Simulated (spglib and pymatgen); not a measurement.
Input:

```cif
data_Ca4O24Ta8
_chemical_formula_sum 'Ca4 Ta8 O24'
_space_group_name_H-M_alt 'P 1'
_space_group_IT_number 1
_cell_length_a 11.11173
_cell_length_b 7.51219
_cell_length_c 5.37465
_cell_angle_alpha 90.000
_cell_angle_beta 90.000
_cell_angle_gamma 90.000
loop_
_space_group_symop_operation_xyz
  'x, y, z'
loop_
_atom_site_label
_atom_site_type_symbol
_atom_site_fract_x
_atom_site_fract_y
_atom_site_fract_z
_atom_site_occupancy
Ca1 Ca 0.95811 0.75000 0.45886 1
Ca2 Ca 0.04189 0.25000 0.54114 1
Ca3 Ca 0.54189 0.25000 0.95886 1
Ca4 Ca 0.45811 0.75000 0.04114 1
Ta1 Ta 0.35879 0.49423 0.53757 1
Ta2 Ta 0.64121 0.50577 0.46243 1
Ta3 Ta 0.14121 0.50577 0.03757 1
Ta4 Ta 0.85879 0.49423 0.96243 1
Ta5 Ta 0.85879 0.00577 0.96243 1
Ta6 Ta 0.14121 0.99423 0.03757 1
Ta7 Ta 0.64121 0.99423 0.46243 1
Ta8 Ta 0.35879 0.00577 0.53757 1
O1 O 0.37813 0.25000 0.66366 1
O2 O 0.62187 0.75000 0.33634 1
O3 O 0.12187 0.75000 0.16366 1
O4 O 0.87813 0.25000 0.83634 1
O5 O 0.35540 0.75000 0.44799 1
O6 O 0.64460 0.25000 0.55201 1
O7 O 0.14460 0.25000 0.94799 1
O8 O 0.85540 0.75000 0.05201 1
O9 O 0.71239 0.43892 0.13044 1
O10 O 0.28761 0.56108 0.86956 1
O11 O 0.78761 0.56108 0.63044 1
O12 O 0.21239 0.43892 0.36956 1
O13 O 0.21239 0.06108 0.36956 1
O14 O 0.78761 0.93892 0.63044 1
O15 O 0.28761 0.93892 0.86956 1
O16 O 0.71239 0.06108 0.13044 1
O17 O 0.02401 0.95923 0.77104 1
O18 O 0.97599 0.04077 0.22896 1
O19 O 0.47599 0.04077 0.27104 1
O20 O 0.52401 0.95923 0.72896 1
O21 O 0.52401 0.54077 0.72896 1
O22 O 0.47599 0.45923 0.27104 1
O23 O 0.97599 0.45923 0.22896 1
O24 O 0.02401 0.54077 0.77104 1
```

### Question
Reduce this cell to its standard setting and name the space group.

### Answer
Orthorhombic, point group mmm, Pearson symbol oP36; the primitive cell holds 36 atoms. Sites, in one of the equivalent choices of origin:

Space group Pnma (No. 62); a = 11.112 Å, b = 7.512 Å, c = 5.375 Å, α = 90.00°, β = 90.00°, γ = 90.00°

| atom | site | symmetry | x | y | z |
|---|---|---|---|---|---|
| Ca | 4c | .m. | 0.0419 | 0.2500 | 0.5411 |
| Ta | 8d | 1 | 0.1412 | 0.5058 | 0.0376 |
| O | 4c | .m. | 0.1219 | 0.7500 | 0.1637 |
| O | 4c | .m. | 0.1446 | 0.2500 | 0.9480 |
| O | 8d | 1 | 0.2124 | 0.0611 | 0.3696 |
| O | 8d | 1 | 0.4760 | 0.0408 | 0.2710 |

Structure: Materials Project mp-18229, relaxed with DFT. Worked out with spglib and pymatgen to 0.01 Å.
